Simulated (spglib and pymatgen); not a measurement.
```cif
data_H8Ba2O6
_chemical_formula_sum 'Ba2 H8 O6'
_space_group_name_H-M_alt 'Pmc21'
_space_group_IT_number 26
_space_group_name_Hall 'P 2c -2'
_cell_length_a 3.93115
_cell_length_b 6.28137
_cell_length_c 6.89446
_cell_angle_alpha 90.000
_cell_angle_beta 90.000
_cell_angle_gamma 90.000
loop_
_atom_site_label
_atom_site_type_symbol
_atom_site_symmetry_multiplicity
_atom_site_Wyckoff_symbol
_atom_site_fract_x
_atom_site_fract_y
_atom_site_fract_z
_atom_site_occupancy
Ba1 Ba 2 a 0.00000 0.35248 0.25301 1
H1 H 2 b 0.50000 0.69739 0.11051 1
H2 H 2 b 0.50000 0.01430 0.08371 1
H3 H 4 c 0.20064 0.12486 0.80989 1
O1 O 2 a 0.00000 0.20394 0.86466 1
O2 O 2 b 0.50000 0.56590 0.03659 1
O3 O 2 b 0.50000 0.02756 0.22364 1
```

Question: Decompose the zone-centre vibrations into irreducible representations and say which are IR or Raman active.

Answer: Point group mm2, 16 atoms in the primitive cell, 48 modes. Γ = 15A1 + 9A2 + 9B1 + 15B2. Acoustic: A1 + B1 + B2. IR active: 14A1 + 8B1 + 14B2. Raman active: 14A1 + 9A2 + 8B1 + 14B2. Silent: none. (Labels as in phonopy's character tables, standard setting.)

Question: State what symmetry allows for the dielectric, piezoelectric and elastic tensors.

Answer: Point group: mm2
Centre of inversion: no
Chiral (Sohncke) group: no
Spontaneous polarisation: allowed, components z
Dielectric tensor: 3 independent; non-zero ε11, ε22, ε33
Piezoelectric tensor: 5 independent; non-zero d15, d24, d31, d32, d33
Elastic tensor: 9 independent; non-zero C11, C12, C13, C22, C23, C33, C44, C55, C66

(Cartesian frame: a along x, b in the xy plane; Voigt indices.)

Structure: Materials Project mp-23904, relaxed with DFT. (spglib and pymatgen; tolerance 0.01 Å.)
